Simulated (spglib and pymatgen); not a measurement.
Space group Cmce (No. 64); a = 13.2760 Å, b = 7.8726 Å, c = 7.8693 Å, α = β = γ = 90.00°

| atom | site | symmetry | x | y | z |
|---|---|---|---|---|---|
| Rb | 8d | 2.. | 0.2958 | 0.0000 | 0.0000 |
| Hf | 8f | m.. | 0.0000 | 0.3377 | 0.3383 |
| F | 8d | 2.. | 0.0877 | 0.0000 | 0.0000 |
| F | 8f | m.. | 0.0000 | 0.2902 | 0.0642 |
| F | 16g | 1 | 0.1442 | 0.2857 | 0.2892 |
| F | 8f | m.. | 0.0000 | 0.0629 | 0.2905 |

Compute the powder pattern for Cu Kα radiation (λ = 1.54184 Å).

Simulated powder pattern, Cu Kα, λ = 1.54184 Å (kinematic, ideal powder, no thermal factors, no anomalous dispersion; the 30 strongest lines at most, above 1 %, up to 2θ = 90°):

```
2θ (°)  d (Å)  I/Imax (%)          hkl
------  -----  ----------  -----------
13.34   6.638         100        (200)
17.28   5.133          12        (111)
25.30   3.520          44        (021)
25.72   3.464          44        (311)
26.19   3.402          75        (112)
26.32   3.386          38        (220)
26.33   3.385          38        (202)
26.86   3.319          40        (400)
28.70   3.110          47        (221)
32.17   2.783          27        (022)
32.50   2.755          28        (312)
36.73   2.447          15        (131)
36.74   2.446          15        (113)
37.23   2.415          20        (421)
40.78   2.213          18        (600)
42.66   2.120          17        (512)
47.12   1.929          10  (620)+(602)
47.63   1.909          12        (041)
48.17   1.889          21        (114)
48.23   1.887          11        (240)
48.25   1.886          11        (204)
48.60   1.873          15        (621)
49.62   1.837          26        (133)
49.69   1.835          14        (241)
50.24   1.816          24        (531)
50.25   1.816          24        (513)
53.56   1.711          33        (333)
55.00   1.670          11        (712)
60.55   1.529          10  (820)+(802)
71.08   1.326          17        (733)
```

The structure is the DFT-relaxed one (GGA, GGA+U or r2SCAN) of Materials Project entry mp-30320. (spglib and pymatgen; tolerance 0.01 Å.)
